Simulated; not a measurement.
# Stack of Hf2NOF MXene under Ta2NO2 MXene, shifted by two thirds of the diagonal in a perpendicular field, part 2 of 4

Aim: how the stack of Hf2NOF MXene under Ta2NO2 MXene, shifted by two thirds of the diagonal screens a field along its normal, and what the field does to its bands. A positive field points along +c.

Plane-wave DFT, LDA, built-in PAW.

So far. Step 2 (Relaxation): The lattice constant a goes from 3.186 to 3.110 Å.

## (3) Single point, field 0, start network

A sawtooth potential applies the field, turning back in the middle of the vacuum. With the dipole correction the typed value is the field outside the slab. The induced dipole is small, so the SCF threshold is tight.

The cell differs from the one that the last finished run ended in (c 56.376 → 29.868 Å).

input.yaml reads:

```yaml
crystal:
  lattice:
    - [3.1103501781, 0.0, 0.0]
    - [-1.5551750891, 2.6936422689, 0.0]
    - [0.0, 0.0, 29.8679935044]
  atoms:
    - { symbol: F, position: [0.3333333333, 0.6666666667, 0.3013258992] }
    - { symbol: Hf, position: [0.6666666667, 0.3333333333, 0.3467598515] }
    - { symbol: "N", position: [0.0, 0.0, 0.3888157167] }
    - { symbol: Hf, position: [0.3333333333, 0.6666666667, 0.4320042931] }
    - { symbol: O, position: [0.6666666667, 0.3333333333, 0.4656505788] }
    - { symbol: O, position: [0.0, 0.0, 0.5499254315] }
    - { symbol: Ta, position: [0.3333333333, 0.6666666667, 0.5851104375] }
    - { symbol: "N", position: [0.6666666667, 0.3333333333, 0.6243214047] }
    - { symbol: Ta, position: [0.0, 0.0, 0.6635050211] }
    - { symbol: O, position: [0.3333333333, 0.6666666667, 0.6986741008] }
kpoints:
  mp_grid: { grid: [18, 18, 1] }
  band_path:
    path: [[0, 0, 0], [0.5, 0, 0], [0.33333333, 0.33333333, 0], [0, 0, 0]]
    npoints: 16
hamiltonian:
  xc: lda
scf:
  occupations: { method: fermi_dirac, width: 0.05 }
  convergence: { dr2_threshold: 1.0e-10 }
efield:
  axis: 3
  dipole_correction: true
  ramp_position: 0.97
  ramp_width: 0.06
  amplitude: 0
output:
  dos: { projected: true, e_range: [-6, 5] }
  bader: true
  write_potential: true
  write_density: true
  volumetric_format: npy
  elf: true
```

Command:

```
dft run input.yaml --threads 4 --pin off --max-ram 12288MiB --backend cpu --events-out ev --progress --plain --runs-dir out
```

Numbers of over 12 decimals in the logs are rounded to 6 here.

The program printed:

```text
[...]
Crystal: 10 atoms, lattice volume = 250.239 Å³
Basis set: ecut = 420 eV, 4851 PW (Γ)
Bands: 68, of which v1, the nominal top of the filled ones, is band 57 counted from 1 (56 counted from 0)
Symmetry: 6 space group operations
[...]
k-points: 37 of 324 (time reversal used)
[...]
SCF iter   1: F=—  HF=-53538.357100 eV  |F-HF|=—  |Δ(HF+E_count)|=         —  Δρ=1.05e-2  dr2=1.65e0  ethr=1.77e-3  p=-0.105 e·Å  D=-7.63e-2 V/Å  ΔV_dip=2.28 eV  dr2_dipole=7.68e-1  V_vac-E_F(+/−)=5.97/3.69 eV  ⟨swp⟩=8.1  Hψ=11977  notcnv=0  defer=13
efield: sawtooth ramp at fractional position 0.9700 (set: `efield.ramp_position`, or a place that a band, a saddle search or an elastic batch's reference lends), width 0.0600; the density the first Hamiltonian is built on has a dipole p = -0.105 e·Å; the dipole correction subtracts the counter field D = -7.63e-2 V/Å, which shifts the + side's vacuum level by +2.28 eV against the − side's; the planar-averaged density in the ramp window peaks in size at 2.6e-5 e/Å³
[...]
SCF iter   2: F=—  HF=-53538.310188 eV  |F-HF|=—  |Δ(HF+E_count)|=   4.69e-2  Δρ=8.33e-3  dr2=3.34e-1  ethr=1.46e-3  p=-0.070 e·Å  D=-5.08e-2 V/Å  ΔV_dip=1.52 eV  dr2_dipole=1.07e-1  V_vac-E_F(+/−)=5.42/3.90 eV  ⟨swp⟩=2.5  Hψ=3805  notcnv=0  defer=116
[...]
SCF iter  11: F=-53538.276376 eV  HF=-53538.276376 eV  |F-HF|=1.46e-11  |Δ(HF+E_count)|=  1.46e-11  Δρ=1.70e-7  dr2=7.08e-11  ethr=1.00e-12  p=-0.083 e·Å  D=-6.00e-2 V/Å  ΔV_dip=1.79 eV  dr2_dipole=6.48e-13  V_vac-E_F(+/−)=5.50/3.70 eV  ⟨swp⟩=12.8  Hψ=11606  notcnv=0
SCF 1 converged in 11 iterations: F = -53538.276376 eV  dr2 = 7.08e-11
[...]
NSCF: frozen V_eff on 49 k-points
efield: sawtooth ramp at fractional position 0.9700 (kept from the solve that this one continues, or follows in the run), width 0.0600; the density the first Hamiltonian is built on has a dipole p = -0.083 e·Å; the dipole correction subtracts the counter field D = -6.00e-2 V/Å, which shifts the + side's vacuum level by +1.79 eV against the − side's; the planar-averaged density in the ramp window peaks in size at 2.5e-6 e/Å³
[...]
SCF converged after 11 iterations
Free energy (F): -53538.276376 eV
[...]
Internal energy: -53538.251025 eV  (E = F + TS)
E sigma→0 (E₀):  -53538.263700 eV
Entropy (-TS):   -0.025351 eV (-2.535 meV/atom)
Fermi energy:    5.598320 eV
Dipole field:    D = -0.060015 V/Å  (p = -0.082995 e·Å, saw-weighted, corrected)
Work function:   Φ+ = 5.4960 eV   Φ− = 3.7034 eV
Levels:          The Fermi level and band energies are counted from a zero that moves with the ramp; work functions are not
[...]
--- Band table (eV; the first three rows and the last of 37) ---
  k-point 0: bands = [... 53 lower, 1.7254, 4.2638, 4.2638, 5.3076, 5.7893, 6.0534, 6.0534, 6.6822, ... 7 higher]
  k-point 1: bands = [... 53 lower, 1.7831, 4.3163, 4.4150, 5.2874, 5.6800, 6.0521, 6.1226, 6.7986, ... 7 higher]
  k-point 2: bands = [... 53 lower, 1.8922, 4.2719, 4.7769, 5.3617, 5.3949, 6.0593, 6.3323, 7.0594, ... 7 higher]
  k-point 36: bands = [... 53 lower, 1.1343, 5.6465, 5.6511, 5.6621, 6.1076, 6.4423, 7.3786, 8.2128, ... 7 higher]
--- Bader charges: 10 sites ---
  site symbol  charge [e]  shift [e]
     0      F     -0.7889     0.0007
     1     Hf      1.7459     0.0032
     2      N     -1.8972     0.0041
     3     Hf      2.1929     0.0054
     4      O     -1.2482     0.0039
     5      O     -1.2098     0.0014
     6     Ta      2.1223     0.0017
     7      N     -1.8355     0.0006
     8     Ta      2.1260     0.0018
     9      O     -1.2075     0.0014
  estimated error of the sums over rays = 6.5e-4 e
```

Elapsed: 48 s, on 4 threads of Intel Xeon Platinum 8488C (Sapphire Rapids), shared host; peak memory 1.2 GiB; 3.1 min of CPU time.

The column dr2 measures how far the density is from self-consistency, as an energy; F and HF (Harris–Foulkes) agree once it is small.

This step gave:

```yaml
energy_at_zero_smearing: -53538.2637 eV
work_function_upper_face: 5.496 eV
work_function_lower_face: 3.703 eV
dipole_along_the_normal: -0.08300 e·Å
step_between_the_vacuum_levels: 1.793 eV
```

Running mean over a fixed 2.5 Å (it still follows the layers) of the planar mean; the ramp of the sawtooth is left out. Table of electron's electrostatic potential energy less the Fermi level by z:

```csv
z (Å),electron's electrostatic potential energy less the Fermi level (eV)
4,3.70
5,3.70
6,3.70
7,3.59
8,0.593
9,-5.39
10,-11.1
11,-12.0
12,-11.9
13,-11.6
14,-5.94
15,0.205
16,-3.40
17,-11.8
18,-14.5
19,-14.8
20,-13.3
21,-6.19
22,2.22
23,5.37
24,5.49
25,5.50
26,5.50
```

The density of states has structure finer than the step of the table below, so its rows give means over 0.25 eV, whole bins alone (the curve runs from -6 to 1.99 eV). Peaks (eV: height): -5.610: 10.6, -5.480: 15.3, -5.230: 10.3, -5.120: 11.7, -4.590: 22.0, -4.350: 14.9, -4.210: 13.7.

Table of density of states by energy, zero at the Fermi level; means over each step:

| energy (eV) | density of states (states/eV a cell) |
| --- | --- |
| -5.75 | 5.26 |
| -5.50 | 8.23 |
| -5.25 | 5.84 |
| -5.00 | 5.70 |
| -4.75 | 7.72 |
| -4.50 | 8.18 |
| -4.25 | 10.9 |
| -4.00 | 1.67 |
| -3.75 | 1.39 |
| -3.50 | 0 |
| -3.25 | 0 |
| -3.00 | 0 |
| -2.75 | 0 |
| -2.50 | 0 |
| -2.25 | 0.426 |
| -2.00 | 1.30 |
| -1.75 | 2.31 |
| -1.50 | 2.73 |
| -1.25 | 3.34 |
| -1.00 | 1.98 |
| -0.75 | 2.49 |
| -0.50 | 1.73 |
| -0.25 | 2.42 |
| 0.00 | 2.79 |
| 0.25 | 2.17 |
| 0.50 | 3.06 |
| 0.75 | 2.42 |
| 1.00 | 2.57 |
| 1.25 | 3.24 |
| 1.50 | 4.62 |
| 1.75 | 8.47 |

Projected DOS per atom over height of the atomic layer and energy from the Fermi level. Layers: F Hf N Hf O O Ta N Ta O from below.

Ten even steps from '0' (0.00 states/eV) to '9' (3.56 states/eV), each cell a mean:
```
0202006160
0200003030
0200002020
0100001010
0200001010
0100001010
0100001010
0100000000
0100001010
0100001010
0000001010
0000000000
0000000000
0000000000
0000000000
0000000000
0010210101
0131930103
0011740103
0000151115
0011151016
0142331002
```
Columns: height of the atomic layer (Å) from 9 to 20.9 (not evenly spaced); rows upwards: energy from the Fermi level (eV) from -5.96 to 1.96.

The electronic bands at the labelled points (eV, zero at the Fermi level):

```csv
point,band 53,band 54,band 55,band 56,band 57,band 58,band 59,band 60
Γ,-3.87,-3.87,-1.33,-1.33,-0.29,0.19,0.46,0.46
halfway,-4.25,-4.08,-1.84,-1.19,0.28,0.55,0.89,1.75
M,-4.27,-4.17,-2.22,-1.85,1.26,1.65,1.78,1.89
halfway,-4.31,-4.25,-1.41,-1.08,0.97,1.12,1.87,1.98
K,-4.60,-4.46,0.05,0.05,0.06,0.51,0.84,1.78
halfway,-4.21,-4.18,-1.23,-0.60,-0.44,-0.26,1.51,1.92
Γ,-3.87,-3.87,-1.33,-1.33,-0.29,0.19,0.46,0.46
```

Valence density in the ca plane at fractional y = 0.667, with atoms of F and Hf and Ta and O within 0.2 Å of it. It is the smooth field of the valence electrons, not physical close to the nuclei.

Values in e/Å³, 5 rows by 16 columns, each cell a mean:
```
 1  1  0  0  0  0  0  0  1  1  1  0  0  0  0  0
 1  0  1  1  0  0  0  1  1  0  0  0  0  0  0  0
 0  0  6  8  0  0  0  3  1  0  2  2  0  0  0  0
 0  0 10 13  0  0  1  4  2  0  2  3  0  0  0  0
 0  0  1  2  0  0  0  1  1  0  1  1  0  0  0  0
```
Columns run along c (16.0 Å, from fractional 0.34 to 0.87 of the cell), rows up along a (3.1 Å). Atoms in or near the plane, at fractional coordinates: Hf at (0.43, 0.33), Ta at (0.59, 0.33), O at (0.70, 0.33).

ELF in the ca plane at fractional y = 0.667, with atoms of F and Hf and Ta and O within 0.2 Å of it. It is the smooth field of the valence electrons, not physical close to the nuclei.

Values, 5 rows by 16 columns, each cell a mean:
```
0.00 0.00 0.00 0.00 0.00 0.03 0.08 0.31 0.41 0.38 0.32 0.54 0.12 0.56 0.24 0.48
0.00 0.00 0.00 0.00 0.01 0.21 0.27 0.21 0.34 0.28 0.27 0.36 0.08 0.38 0.26 0.35
0.00 0.00 0.00 0.00 0.07 0.62 0.70 0.21 0.23 0.51 0.67 0.10 0.03 0.19 0.58 0.39
0.00 0.00 0.00 0.00 0.09 0.67 0.69 0.26 0.23 0.58 0.75 0.09 0.02 0.22 0.49 0.44
0.00 0.00 0.00 0.00 0.03 0.39 0.48 0.15 0.29 0.31 0.36 0.22 0.06 0.26 0.41 0.30
```
Columns run along c (16.0 Å, from fractional 0.10 to 0.64 of the cell), rows up along a (3.1 Å). Atoms in or near the plane, at fractional coordinates: F at (0.30, 0.33), Hf at (0.43, 0.33), Ta at (0.59, 0.33).

Electrostatic potential energy in the ca plane at fractional y = 0.667, with atoms of F and Hf and Ta and O within 0.2 Å of it. With pseudopotentials it is smooth inside the atoms' cores, unlike the true potential.

Ten even steps from '0' (-40 eV) to '9' (10 eV), each cell a mean:
```
99999999999999999886556888888899999999888888
99999999999999999886556888888899999999888888
99999999999999999987667888766789999998765678
99999999999999996578888886311479999997410258
99999999999999961028888874111158999986100037
99999999999999960028889874111158999986100037
99999999999999985368888886211378999997400157
99999999999999999887777888655789999998755678
```
Columns run along c (16.0 Å, from fractional 0.10 to 0.64 of the cell; values clipped at the 3rd and 97th percentile), rows up along a (3.1 Å). Atoms in or near the plane, at fractional coordinates: F at (0.30, 0.33), Hf at (0.43, 0.33), Ta at (0.59, 0.33).

The work function of the upper face is 5.50 eV.

## (4) Single point, field 0.1 V/Å

input.yaml, as its differences from that of step 3:

```diff
@@ -29,8 +29,6 @@
   dipole_correction: true
-  ramp_position: 0.97
-  ramp_width: 0.06
-  amplitude: 0
+  ramp_position: 0.9451
+  ramp_width: 0.1128
+  amplitude: 0.1
 output:
-  dos: { projected: true, e_range: [-6, 5] }
-  bader: true
   write_potential: true
@@ -38,2 +36 @@
   volumetric_format: npy
-  elf: true
```

The program printed:

```text
[...]
Crystal: 10 atoms, lattice volume = 250.239 Å³
Basis set: ecut = 420 eV, 4851 PW (Γ)
Bands: 68, of which v1, the nominal top of the filled ones, is band 57 counted from 1 (56 counted from 0)
Symmetry: 6 space group operations
[...]
k-points: 37 of 324 (time reversal used)
[...]
k-point 0: bands = [... 53 lower, 1.7339, 4.2688, 4.2688, 5.3135, 5.7892, 6.0562, 6.0562, 6.6446, ... 7 higher]
  k-point 1: bands = [... 53 lower, 1.7925, 4.3216, 4.4201, 5.2932, 5.6805, 6.0537, 6.1253, 6.7600, ... 7 higher]
  k-point 2: bands = [... 53 lower, 1.9021, 4.2779, 4.7823, 5.3654, 5.3982, 6.0588, 6.3349, 7.0211, ... 7 higher]
  k-point 36: bands = [... 53 lower, 1.1381, 5.6525, 5.6576, 5.6682, 6.1058, 6.4440, 7.3794, 8.2190, ... 7 higher]
[key lines of the parts left out:]
SCF converged after 14 iterations
Free energy (F): -53538.270977 eV
Fermi energy:    5.601674 eV
Dipole field:    D = -0.018059 V/Å  (p = -0.024973 e·Å, saw-weighted, corrected)
```

It took 33 s on 4 threads; peak memory 1.1 GiB.

The dipole is -0.0250 e·Å, 0.0580 e·Å from its value without field.

## (5) Atoms held, field -0.1 V/Å

input.yaml, as its differences from that of step 4:

```diff
@@ -31,3 +31,3 @@
   ramp_width: 0.1128
-  amplitude: 0.1
+  amplitude: -0.1
 output:
```

The program printed:

```text
[...]
Crystal: 10 atoms, lattice volume = 250.239 Å³
Basis set: ecut = 420 eV, 4851 PW (Γ)
Bands: 68, of which v1, the nominal top of the filled ones, is band 57 counted from 1 (56 counted from 0)
Symmetry: 6 space group operations
[...]
k-points: 37 of 324 (time reversal used)
[...]
k-point 0: bands = [... 53 lower, 1.7111, 4.2530, 4.2530, 5.2960, 5.7837, 6.0449, 6.0449, 6.7112, ... 7 higher]
  k-point 1: bands = [... 53 lower, 1.7681, 4.3052, 4.4041, 5.2759, 5.6737, 6.0448, 6.1142, 6.8286, ... 7 higher]
  k-point 2: bands = [... 53 lower, 1.8766, 4.2602, 4.7659, 5.3519, 5.3862, 6.0539, 6.3240, 7.0891, ... 7 higher]
  k-point 36: bands = [... 53 lower, 1.1247, 5.6349, 5.6388, 5.6503, 6.1037, 6.4349, 7.3721, 8.2010, ... 7 higher]
[key lines of the parts left out:]
SCF converged after 13 iterations
Free energy (F): -53538.287577 eV
Fermi energy:    5.589222 eV
Dipole field:    D = -0.101974 V/Å  (p = -0.141020 e·Å, saw-weighted, corrected)
```

It took 32 s on 4 threads; peak memory 1.1 GiB.

The dipole is -0.141 e·Å, -0.0580 e·Å from its value without field.

## (6) Atoms held, field 0.2 V/Å

input.yaml, as its differences from that of step 5:

```diff
@@ -31,3 +31,3 @@
   ramp_width: 0.1128
-  amplitude: -0.1
+  amplitude: 0.2
 output:
```

The program printed:

```text
[...]
Crystal: 10 atoms, lattice volume = 250.239 Å³
Basis set: ecut = 420 eV, 4851 PW (Γ)
Bands: 68, of which v1, the nominal top of the filled ones, is band 57 counted from 1 (56 counted from 0)
Symmetry: 6 space group operations
[...]
k-points: 37 of 324 (time reversal used)
[...]
k-point 0: bands = [... 53 lower, 1.7449, 4.2761, 4.2761, 5.3217, 5.7913, 6.0614, 6.0614, 6.6060, ... 7 higher]
  k-point 1: bands = [... 53 lower, 1.8042, 4.3293, 4.4276, 5.3013, 5.6833, 6.0576, 6.1304, 6.7202, ... 7 higher]
  k-point 2: bands = [... 53 lower, 1.9144, 4.2863, 4.7900, 5.3711, 5.4041, 6.0605, 6.3399, 6.9815, ... 7 higher]
  k-point 36: bands = [... 53 lower, 1.1442, 5.6608, 5.6665, 5.6766, 6.1063, 6.4480, 7.3824, 8.2274, ... 7 higher]
[key lines of the parts left out:]
SCF converged after 14 iterations
Free energy (F): -53538.271380 eV
Fermi energy:    5.607344 eV
Dipole field:    D = 0.023897 V/Å  (p = 0.033048 e·Å, saw-weighted, corrected)
```

It took 36 s on 4 threads; peak memory 1.1 GiB.

The dipole is 0.0330 e·Å, 0.116 e·Å from its value without field.

## (7) Single point, field -0.2 V/Å

input.yaml, as its differences from that of step 6:

```diff
@@ -31,3 +31,3 @@
   ramp_width: 0.1128
-  amplitude: 0.2
+  amplitude: -0.2
 output:
```

The program printed:

```text
[...]
Crystal: 10 atoms, lattice volume = 250.239 Å³
Basis set: ecut = 420 eV, 4851 PW (Γ)
Bands: 68, of which v1, the nominal top of the filled ones, is band 57 counted from 1 (56 counted from 0)
Symmetry: 6 space group operations
[...]
k-points: 37 of 324 (time reversal used)
[...]
k-point 0: bands = [... 53 lower, 1.6992, 4.2446, 4.2446, 5.2868, 5.7805, 6.0388, 6.0388, 6.7404, ... 7 higher]
  k-point 1: bands = [... 53 lower, 1.7555, 4.2965, 4.3956, 5.2667, 5.6698, 6.0398, 6.1081, 6.8587, ... 7 higher]
  k-point 2: bands = [... 53 lower, 1.8634, 4.2508, 4.7571, 5.3443, 5.3801, 6.0508, 6.3181, 7.1188, ... 7 higher]
  k-point 36: bands = [... 53 lower, 1.1175, 5.6255, 5.6289, 5.6408, 6.1022, 6.4299, 7.3680, 8.1914, ... 7 higher]
[key lines of the parts left out:]
SCF converged after 13 iterations
Free energy (F): -53538.304580 eV
Fermi energy:    5.582443 eV
Dipole field:    D = -0.143937 V/Å  (p = -0.199052 e·Å, saw-weighted, corrected)
```

Wall time 40 s (4 threads); peak memory 1.1 GiB; 2.5 min of CPU time.

The dipole is -0.199 e·Å, -0.116 e·Å from its value without field.

## (8) Atoms held, field 0.35 V/Å

input.yaml, as its differences from that of step 7:

```diff
@@ -29,6 +29,8 @@
   dipole_correction: true
-  ramp_position: 0.9451
-  ramp_width: 0.1128
-  amplitude: -0.2
+  ramp_position: 0.9255
+  ramp_width: 0.1521
+  amplitude: 0.35
 output:
+  dos: { projected: true, e_range: [-6, 5] }
+  bader: true
   write_potential: true
@@ -36 +38,2 @@
   volumetric_format: npy
+  elf: true
```

The program printed:

```text
[...]
Crystal: 10 atoms, lattice volume = 250.239 Å³
Basis set: ecut = 420 eV, 4851 PW (Γ)
Bands: 68, of which v1, the nominal top of the filled ones, is band 57 counted from 1 (56 counted from 0)
Symmetry: 6 space group operations
[...]
k-points: 37 of 324 (time reversal used)
[...]
--- Bader charges: 10 sites ---
  site symbol  charge [e]  shift [e]
     0      F     -0.7958     0.0007
     1     Hf      1.7353     0.0032
     2      N     -1.8965     0.0041
     3     Hf      2.1934     0.0054
     4      O     -1.2481     0.0039
     5      O     -1.2098     0.0014
     6     Ta      2.1216     0.0017
     7      N     -1.8353     0.0006
     8     Ta      2.1328     0.0017
     9      O     -1.1976     0.0014
  estimated error of the sums over rays = 6.2e-4 e
[key lines of the parts left out:]
SCF converged after 14 iterations
Free energy (F): -53538.282866 eV
Fermi energy:    5.614747 eV
Dipole field:    D = 0.086835 V/Å  (p = 0.120085 e·Å, saw-weighted, corrected)
```

Wall time 67 s (4 threads); peak memory 1.2 GiB; 4.4 min of CPU time.

The dipole is 0.120 e·Å, 0.203 e·Å from its value without field.

(Continued in part 3 of 4.)

[Logs are printed without paths, hosts, clocks, repeated set-up lines and the standing remarks that a program may print on its own settings, such as how far it seeks lower states.]

[Hosts, paths, dates, database ids (printed as entryN), source tags and the programs' standing remarks are cut or masked in the printed files.]

[Maps of the electrostatic potential energy from the program leave out the sawtooth potential of an applied field or a dipole correction, so their vacuum need not be flat; planar profiles and work functions include it.]

[The density of states shown here was stored with 400 of the rows of the run's finer table, so its peaks can read low, often by over a quarter, or be missed, and its means over a window can be off by a tenth or more.]
